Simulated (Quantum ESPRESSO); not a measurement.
Electric field gradients in BP (changed cell)

```xyz
4
Lattice="3.2202 0.0000 0.0000 -1.6101 2.7888 0.0000 0.0000 0.0000 5.1843" Properties=species:S:1:pos:R:3 pbc="T T T"
B      1.6101     0.9296     2.5876
B      0.0000     1.8592    -0.0046
P      1.6101     0.9296     4.5408
P      0.0000     1.8592     1.9487
```
The cell was made here from a computed Materials Project entry: strained by -2 % along the unique axis and by +1 % across it, atoms relaxed (PBE without dispersion, pw.x of a modified build of Quantum ESPRESSO, symmetry kept). The parent is BP in P6₃mc; whether this form has been observed was not checked. Stability against distortions was not tested.

Principal values are ordered |Vxx| ≤ |Vyy| ≤ |Vzz|, η = (Vxx − Vyy)/Vzz, and C_Q = eQVzz/h is given by its size. Cores are frozen. P had no test against all-electron runs. Static lattice: thermal averaging is not included.

Quadrupole moments taken as inputs (sizes, barn, from the tables of PySCF and pymatgen): ¹¹B 0.0406.

**Question.** What do the calculations give at each independent site (field gradients by a PBE PAW density (pw.x of Quantum ESPRESSO, JTH datasets) with the all-electron reconstruction of Petrilli and co-workers, 20 Ha, k-mesh 8×8×4 through Γ)?

**Answer.** 
```json
[
 {"site": "B (atoms 1, 2)", "site symmetry": "3m", "Vzz (a.u.)": "under 0.02", "η_Q": "–", "∣C_Q∣ (MHz)": "under 0.19 (¹¹B)"},
 {"site": "P (atoms 3, 4)", "site symmetry": "3m", "Vzz (a.u.)": "-0.024", "η_Q": "0.00", "∣C_Q∣ (MHz)": "–"}
]
```
